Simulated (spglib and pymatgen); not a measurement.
Simulated powder pattern, Cu Kα, λ = 1.54184 Å (kinematic, ideal powder, no thermal factors, no anomalous dispersion; the 14 strongest lines at most, above 1 %, up to 2θ = 90°):

| 2θ (°) | I/Imax (%) |
|---|---|
| 30.30 | 21 |
| 31.37 | 13 |
| 34.95 | 85 |
| 35.70 | 88 |
| 36.80 | 100 |
| 46.02 | 27 |
| 52.21 | 23 |
| 55.31 | 12 |
| 56.88 | 20 |
| 63.03 | 10 |
| 64.85 | 13 |
| 67.59 | 16 |
| 71.42 | 11 |
| 74.60 | 20 |

Q: To which candidate does the pattern belong?
(A) Zr5AlSb3, P6₃/mcm (No. 193), a = b = 8.6981 Å, c = 5.8403 Å, α = β = 90.00°, γ = 120.00°
(B) Zr5AlSn3, P6₃/mcm (No. 193), a = b = 8.7126 Å, c = 5.8990 Å, α = β = 90.00°, γ = 120.00°
(C) Zr2Al3C4, P6₃/mmc (No. 194), a = b = 3.3456 Å, c = 22.2253 Å, α = β = 90.00°, γ = 120.00°
(D) Zr5Sn3P, P6₃/mcm (No. 193), a = b = 8.6045 Å, c = 5.9436 Å, α = β = 90.00°, γ = 120.00°

A: B, Zr5AlSn3, P6₃/mcm (No. 193), a = b = 8.7126 Å, c = 5.8990 Å, α = β = 90.00°, γ = 120.00°

Other candidates: Zr5Sn3P, DFT-relaxed, Materials Project mp-1188507; Zr2Al3C4, DFT-relaxed, Materials Project mp-567748; Zr5AlSb3, DFT-relaxed, Materials Project mp-1106245.

The structure is the DFT-relaxed one (GGA, GGA+U or r2SCAN) of Materials Project entry mp-510321. By spglib and pymatgen, symprec 0.01 Å.
